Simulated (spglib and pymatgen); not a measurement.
## Ce in C2/m

Space group C2/m (No. 12); a = 5.7202 Å, b = 3.3041 Å, c = 5.7044 Å, α = γ = 90.00°, β = 109.54°

```tsv
atom	site	symmetry	x	y	z
Ce	4i	m	0.2545	0.0000	0.2501
```

Task: Expand the sites to the full conventional cell.

Result: 4 atoms, in fractional coordinates:

| atom | x | y | z |
|---|---|---|---|
| Ce | 0.2455 | 0.5000 | 0.7500 |
| Ce | 0.2545 | 0.0000 | 0.2500 |
| Ce | 0.7455 | 0.0000 | 0.7500 |
| Ce | 0.7545 | 0.5000 | 0.2500 |

The structure is the DFT-relaxed one (GGA, GGA+U or r2SCAN) of Materials Project entry mp-567332. Worked out with spglib and pymatgen to 0.01 Å.
